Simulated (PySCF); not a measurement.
Gas-phase reaction: 2 AlF2OH → Al2O + OH + H + 2 F2, at 1000 K and a standard pressure of 1 bar. Level: PBE/def2-TZVP†.

Energies from PySCF, thermal terms from the rigid-rotor harmonic-oscillator model, ideal gas at 1 bar. S°(298 K) at PBE0/def2-TZVP differs from the NASA 1993 table for Al2O (+6 J/mol/K); whether the harmonic model or the table's entry is off was not settled. † marks an energy on the PBE0/def2-TZVP geometry and frequencies. Open shells (unrestricted): OH (multiplicity 2, electronic degeneracy 4), H (multiplicity 2); the rest are closed-shell singlets. Spin-orbit splitting is ignored; it lowers the true energy and changes the entropy of OH. AlF2OH: computed as isolated molecules; such fragments, hydroxides, amides, oligomers or adducts are transient or little studied in the gas. The harmonic model lacks anharmonicity and excited electronic states, which grow with temperature; levels with a mode under 35 cm⁻¹ are left out. Soft modes under 120 cm⁻¹ make the harmonic entropy rough for Al2O.

```csv
species,E (Ha),H(1000 K) − E (kJ/mol),S°(1000 K) (J/mol/K)
AlF2OH,-517.88189,127.9,404.3
Al2O,-559.86814,64.2,327.6
OH,-75.68174,51.7,219.5
H,-0.49962,20.8,139.9
F2,-199.42211,39.1,242.2
```
E: electronic energy; H − E holds the zero-point and thermal terms. 1 Ha = 2625.5 kJ/mol.

Work out ΔH°, ΔS°, ΔG° and log10 K from these numbers.

1. ΔE = 1×(-559.86814) + 1×(-75.68174) + 1×(-0.49962) + 2×(-199.42211) − 2×(-517.88189) = 0.87006 Ha = 2284.3 kJ.
2. Δ(H − E) = 1×(64.2) + 1×(51.7) + 1×(20.8) + 2×(39.1) − 2×(127.9) = -40.9 kJ, so ΔH° = 2243.4 kJ.
3. ΔS° = 1×(327.6) + 1×(219.5) + 1×(139.9) + 2×(242.2) − 2×(404.3) = 362.8 J/K; the number of gas molecules changes by +3.
4. ΔG° = ΔH° − TΔS° = 2243.4 − 1000×(362.8)/1000 = 1880.6 kJ.
5. log10 K = −ΔG°/(RT ln 10) = -98.25, with RT ln 10 = 19.14 kJ/mol; at standard pressures the reactants are favoured.
6. A shift of 10 kJ in ΔE would move log10 K by 0.52 here.
For scale, ΔH°(298 K) is 2245 kJ at this level, 2331 kJ at ωB97M-V/def2-TZVP†, and runs from 2204 to 2500 kJ over the 20 levels computed.
